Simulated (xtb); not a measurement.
Br3Si, charge +1, singlet, at a GFN2-xTB geometry (a state made from the parent by changing its charge). Base run: GFN2-xTB (xtb).

Here is a job for xtb.
```
$ xtb mol.xyz --gfn 2 --chrg 1 --json

# file mol.xyz
4

Br     2.01702864    -0.73388577     0.00999544
Si     0.00017420     0.00030098    -0.01683705
Br    -1.64382265    -1.37963243    -0.03942368
Br    -0.37327567     2.11339781     0.03616306
```

The base run was repeated with changes; each row names its change, and settings that it needs were set with it.

```json
[
 {"change": "base", "ΔE vs base (mEh)": "0.000", "HOMO-LUMO gap (eV)": "3.80", "G_solv (kcal/mol)": "-", "SCF cycles": "16"},
 {"change": "acc = 0.0001", "ΔE vs base (mEh)": "0.000", "HOMO-LUMO gap (eV)": "3.80", "G_solv (kcal/mol)": "-", "SCF cycles": "21"},
 {"change": "alpb = chcl3", "ΔE vs base (mEh)": "___", "HOMO-LUMO gap (eV)": "___", "G_solv (kcal/mol)": "___", "SCF cycles": "17"},
 {"change": "acc = 1000", "ΔE vs base (mEh)": "0.035", "HOMO-LUMO gap (eV)": "3.82", "G_solv (kcal/mol)": "-", "SCF cycles": "8"},
 {"change": "file = coord", "ΔE vs base (mEh)": "0.000", "HOMO-LUMO gap (eV)": "3.80", "G_solv (kcal/mol)": "-", "SCF cycles": "16"},
 {"change": "alpb = ether", "ΔE vs base (mEh)": "-70.301", "HOMO-LUMO gap (eV)": "3.83", "G_solv (kcal/mol)": "-44.26", "SCF cycles": "16"}
]
```

Q: What belongs in the gaps?

A: 
- alpb = chcl3, ΔE vs base (mEh): -78.758
- alpb = chcl3, HOMO-LUMO gap (eV): 3.85
- alpb = chcl3, G_solv (kcal/mol): -49.86

ALPB and GBSA are two models with their own fitted parameters for each solvent, which aren't always the measured dielectric constant.
